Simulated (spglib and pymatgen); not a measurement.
## ErGePd in Imm2

Space group Imm2 (No. 44); a = 4.3871 Å, b = 20.8664 Å, c = 7.6043 Å, α = β = γ = 90.00°

```tsv
atom	site	symmetry	x	y	z
Er	2a	mm2	0.0000	0.0000	0.4650
Er	4d	m..	0.0000	0.3333	0.4649
Er	2b	mm2	0.5000	0.0000	0.0482
Er	4d	m..	0.0000	0.1670	0.5415
Ge	4d	m..	0.0000	0.0656	0.8466
Ge	4d	m..	0.0000	0.2356	0.1629
Ge	4d	m..	0.5000	0.0932	0.3458
Pd	4d	m..	0.0000	0.1045	0.1735
Pd	4d	m..	0.5000	0.2332	0.3336
Pd	4d	m..	0.0000	0.4283	0.1779
```

Task: List all atoms of the conventional cell.

Result: 36 atoms, in fractional coordinates:

```tsv
atom	x	y	z
Er	0.0000	0.0000	0.4650
Er	0.5000	0.5000	0.9650
Er	0.0000	0.3333	0.4649
Er	0.0000	0.6667	0.4649
Er	0.5000	0.1667	0.9649
Er	0.5000	0.8333	0.9649
Er	0.0000	0.5000	0.5482
Er	0.5000	0.0000	0.0482
Er	0.0000	0.1670	0.5415
Er	0.0000	0.8330	0.5415
Er	0.5000	0.3330	0.0415
Er	0.5000	0.6670	0.0415
Ge	0.0000	0.0656	0.8466
Ge	0.0000	0.9344	0.8466
Ge	0.5000	0.4344	0.3466
Ge	0.5000	0.5656	0.3466
Ge	0.0000	0.2356	0.1629
Ge	0.0000	0.7644	0.1629
Ge	0.5000	0.2644	0.6629
Ge	0.5000	0.7356	0.6629
Ge	0.0000	0.4068	0.8458
Ge	0.0000	0.5932	0.8458
Ge	0.5000	0.0932	0.3458
Ge	0.5000	0.9068	0.3458
Pd	0.0000	0.1045	0.1735
Pd	0.0000	0.8955	0.1735
Pd	0.5000	0.3955	0.6735
Pd	0.5000	0.6045	0.6735
Pd	0.0000	0.2668	0.8336
Pd	0.0000	0.7332	0.8336
Pd	0.5000	0.2332	0.3336
Pd	0.5000	0.7668	0.3336
Pd	0.0000	0.4283	0.1779
Pd	0.0000	0.5717	0.1779
Pd	0.5000	0.0717	0.6779
Pd	0.5000	0.9283	0.6779
```

Coordinates from mp-1106394 of the Materials Project (computed, not measured). By spglib and pymatgen, symprec 0.01 Å.
